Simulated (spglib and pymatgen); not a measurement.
A powder of Gd$_{2}$GeBr$_{2}$ is trigonal.

Simulated powder pattern, Co Kα, λ = 1.79026 Å (kinematic, ideal powder, no thermal factors, no anomalous dispersion; the 18 strongest lines at most, above 1 %, up to 2θ = 90°):

| 2θ (°) | I/Imax (%) |
|---|---|
| 10.18 | 43 |
| 20.45 | 7.2 |
| 28.57 | 13 |
| 30.40 | 10 |
| 35.39 | 100 |
| 41.58 | 2.7 |
| 42.56 | 8.2 |
| 50.59 | 33 |
| 51.22 | 33 |
| 51.75 | 5.3 |
| 55.12 | 3.3 |
| 61.02 | 2.8 |
| 63.25 | 19 |
| 64.34 | 5.3 |
| 67.49 | 4.1 |
| 74.86 | 11 |
| 85.13 | 18 |
| 86.11 | 15 |

Problem. Index the lines and give the lattice centring and cell parameters.

Solution. Centring P, a = b = 4.190 Å, c = 10.087 Å, α = β = 90.00°, γ = 120.00°. Lines: 10.18° (0001), 20.45° (0002), 28.57° (1 0 -1 0), 30.40° (0 1 -1 1)+(1 0 -1 1), 35.39° (0 1 -1 2)+(1 0 -1 2), 41.58° (0004), 42.56° (0 1 -1 3)+(1 0 -1 3), 50.59° (1 1 -2 0), 51.22° (1 0 -1 4)+(0 1 -1 4), 51.75° (1 1 -2 1), 55.12° (1 1 -2 2), 61.02° (1 0 -1 5)+(0 1 -1 5), 63.25° (2 0 -2 2)+(0 2 -2 2), 64.34° (0006), 67.49° (1 1 -2 4), 74.86° (0 2 -2 4)+(2 0 -2 4), 85.13° (1 2 -3 2)+(2 1 -3 2), 86.11° (1 1 -2 6). The structure behind the pattern has space group P-3m1 (No. 164); the lines alone need not fix it.

Coordinates from mp-1206452 of the Materials Project (computed, not measured). (spglib and pymatgen; tolerance 0.01 Å.)
